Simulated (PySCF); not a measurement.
Highest harmonic wavenumber (cm⁻¹) of eight compounds of closed-shell metals: PBE-D3(BJ) beside PBE0-D3(BJ), computed with PySCF for isolated molecules in the bases named; differences from unrounded values. The eight are the first of their class met in an unordered collection, after screening for sound electronic states; none was chosen by its value. Each level has its own optimised geometry.

```tsv
molecule	basis	PBE0-D3(BJ)	PBE-D3(BJ)	difference
Al(F)(Cl)(vinyl) (C2H3AlClF), SMILES C=[CH][Al]([F])[Cl]	def2-SVP	3225	3129	-96
GaH3S3, SMILES [SH][Ga]([SH])[SH]	def2-SVP	2722	2621	-100
Al(AsH2)(Me)(OH) (CH₆AlAsO), SMILES [Al]([CH3])([OH])[AsH2]	def2-SVP	3978	3800	-178
Al(Me)(OH)(SeH) (CH5AlOSe), SMILES [CH3][Al]([OH])[SeH]	def2-SVP	3999	3823	-176
CH₃BrMgS, SMILES [Br][Mg][S]C	def2-SVP	3178	3085	-92
Al(H)2(OiPr) (C3H9AlO), SMILES CC(C)[O][AlH2]	def2-SVP	3160	3069	-90
Ga(Cl)(SH)2 (ClGaH2S2), SMILES [SH][Ga]([SH])[Cl]	def2-SVP	2717	2616	-101
Mg(Br)(OMe) (CH3BrMgO), SMILES C[O][Mg][Br]	def2-SVP	3049	2945	-104
```

PBE-D3(BJ) lies below PBE0-D3(BJ) in 8 and above it in 0 of the eight; the mean signed difference is -117 and the largest -178 cm⁻¹.
